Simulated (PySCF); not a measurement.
Gas-phase reaction: 4 H₃SiPH₂ + 2 SiH₂ = P₄ + 6 SiH₄

Method: PySCF energies plus ideal-gas RRHO corrections (1 bar). † marks an energy on the PBE0/def2-TZVP geometry and frequencies. MP2 and CCSD(T) freeze the core. All species are closed-shell singlets. MP2 isn't extrapolated to the basis-set limit; its ΔH°(298 K) is -433.9 kJ in def2-SVP and -496.2 kJ in def2-TZVPP. CCSD(T) isn't extrapolated to the basis-set limit; its ΔH°(298 K) is -361.1 kJ in def2-SVP and -399.8 kJ in def2-TZVPP. The harmonic model lacks anharmonicity and excited electronic states, which grow with temperature; levels with a mode under 35 cm⁻¹ are left out. Internal rotation in H₃SiPH₂ is treated as a harmonic vibration of one conformer, which makes the entropy rough.

```
level               ΔE electronic, kJ  ΔH°(298 K), kJ  ΔS°(298 K), J/K  ΔG°(1200 K), kJ
------------------  -----------------  --------------  ---------------  ---------------
CCSD(T)/def2-SVP†                -364            -361              -28             -306
HF/def2-TZVP†                    -356            -353              -28             -298
MP2/def2-SVP†                    -437            -434              -28             -379
MP2/def2-TZVPP†                  -500            -496              -28             -441
PBE0/def2-QZVP†                  -413            -409              -28             -355
r2SCAN/def2-TZVP†                -446            -443              -28             -388
ωB97X-V/def2-TZVP†               -400            -397              -28             -342
```
ΔH° is lowest at MP2/def2-TZVPP† and highest at HF/def2-TZVP†. No reference value is set beside these.
